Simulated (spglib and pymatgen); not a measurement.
NaCu(IO₃)₃ in P-1

Space group P-1 (No. 2); a = 7.4074 Å, b = 7.8977 Å, c = 8.3138 Å, α = 70.36°, β = 73.09°, γ = 80.83°

```csv
atom,site,symmetry,x,y,z
Na,2i,1,0.3071,0.2100,0.1356
Cu,1b,-1,0.0000,0.0000,0.5000
Cu,1a,-1,0.0000,0.0000,0.0000
I,2i,1,0.2975,0.2193,0.5923
I,2i,1,0.2657,0.7320,0.2370
I,2i,1,0.7614,0.3597,0.2082
O,2i,1,0.5488,0.2299,0.2933
O,2i,1,0.5243,0.7079,0.1795
O,2i,1,0.2948,0.4621,0.5118
O,2i,1,0.2298,0.5451,0.0277
O,2i,1,0.1576,0.1954,0.4489
O,2i,1,0.2378,0.8604,0.3967
O,2i,1,0.2512,0.9363,0.0446
O,2i,1,0.9454,0.1741,0.2057
O,2i,1,0.0942,0.2105,0.7906
```

### Question
Expand the sites to the full conventional cell.

### Answer
28 atoms, in fractional coordinates:

```json
[
 {"atom": "Na", "x": "0.3071", "y": "0.2100", "z": "0.1356"},
 {"atom": "Na", "x": "0.6929", "y": "0.7900", "z": "0.8644"},
 {"atom": "Cu", "x": "0.0000", "y": "0.0000", "z": "0.5000"},
 {"atom": "Cu", "x": "0.0000", "y": "0.0000", "z": "0.0000"},
 {"atom": "I", "x": "0.2975", "y": "0.2193", "z": "0.5923"},
 {"atom": "I", "x": "0.7025", "y": "0.7807", "z": "0.4077"},
 {"atom": "I", "x": "0.2657", "y": "0.7320", "z": "0.2370"},
 {"atom": "I", "x": "0.7343", "y": "0.2680", "z": "0.7630"},
 {"atom": "I", "x": "0.2386", "y": "0.6403", "z": "0.7918"},
 {"atom": "I", "x": "0.7614", "y": "0.3597", "z": "0.2082"},
 {"atom": "O", "x": "0.4512", "y": "0.7701", "z": "0.7067"},
 {"atom": "O", "x": "0.5488", "y": "0.2299", "z": "0.2933"},
 {"atom": "O", "x": "0.4757", "y": "0.2921", "z": "0.8205"},
 {"atom": "O", "x": "0.5243", "y": "0.7079", "z": "0.1795"},
 {"atom": "O", "x": "0.2948", "y": "0.4621", "z": "0.5118"},
 {"atom": "O", "x": "0.7052", "y": "0.5379", "z": "0.4882"},
 {"atom": "O", "x": "0.2298", "y": "0.5451", "z": "0.0277"},
 {"atom": "O", "x": "0.7702", "y": "0.4549", "z": "0.9723"},
 {"atom": "O", "x": "0.1576", "y": "0.1954", "z": "0.4489"},
 {"atom": "O", "x": "0.8424", "y": "0.8046", "z": "0.5511"},
 {"atom": "O", "x": "0.2378", "y": "0.8604", "z": "0.3967"},
 {"atom": "O", "x": "0.7622", "y": "0.1396", "z": "0.6033"},
 {"atom": "O", "x": "0.2512", "y": "0.9363", "z": "0.0446"},
 {"atom": "O", "x": "0.7488", "y": "0.0637", "z": "0.9554"},
 {"atom": "O", "x": "0.0546", "y": "0.8259", "z": "0.7943"},
 {"atom": "O", "x": "0.9454", "y": "0.1741", "z": "0.2057"},
 {"atom": "O", "x": "0.0942", "y": "0.2105", "z": "0.7906"},
 {"atom": "O", "x": "0.9058", "y": "0.7895", "z": "0.2094"}
]
```

The structure is the DFT-relaxed one (GGA, GGA+U or r2SCAN) of Materials Project entry mp-554430. Analysis: spglib and pymatgen, 0.01 Å.
